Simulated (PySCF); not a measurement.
Gas-phase reaction: 3 SiH3I ⇌ 3 HI + Si + Si2H6

Energies from PySCF, thermal terms from the rigid-rotor harmonic-oscillator model, ideal gas at 1 bar. † marks an energy on the PBE0/def2-TZVP geometry and frequencies. CCSD(T) freezes the core. Open shells (unrestricted): Si (multiplicity 3, electronic degeneracy 9); the rest are closed-shell singlets. Spin-orbit splitting is ignored; it lowers the true energy and changes the entropy of Si. B3LYP is the form with VWN-RPA correlation. I: scalar-relativistic def2 core potential, no spin-orbit coupling. CCSD(T) isn't extrapolated to the basis-set limit; its ΔH°(298 K) is 554.6 kJ in def2-SVP and 596.9 kJ in def2-TZVPP. The harmonic model lacks anharmonicity and excited electronic states, which grow with temperature; levels with a mode under 35 cm⁻¹ are left out. Internal rotation in Si2H6 is treated as a harmonic vibration of one conformer, which makes the entropy rough.

ΔH° and ΔS° at 298 K: B3LYP/def2-TZVP† 600 kJ, 249 J/K; CCSD(T)/def2-SVP† 555 kJ, 249 J/K; HF/def2-TZVP† 546 kJ, 249 J/K.

Question: With the heat capacities included, give log10 K (1 bar) at 500, 600, 1000, 1200, 1400 K from B3LYP/def2-TZVP†, CCSD(T)/def2-SVP†, HF/def2-TZVP†.

Answer: 
| T (K) | B3LYP/def2-TZVP† | CCSD(T)/def2-SVP† | HF/def2-TZVP† |
|---|---|---|---|
| 500 | -49.6 | -44.8 | -43.9 |
| 600 | -39.0 | -35.1 | -34.4 |
| 1000 | -18.0 | -15.6 | -15.2 |
| 1200 | -12.8 | -10.8 | -10.4 |
| 1400 | -9.0 | -7.3 | -7.0 |
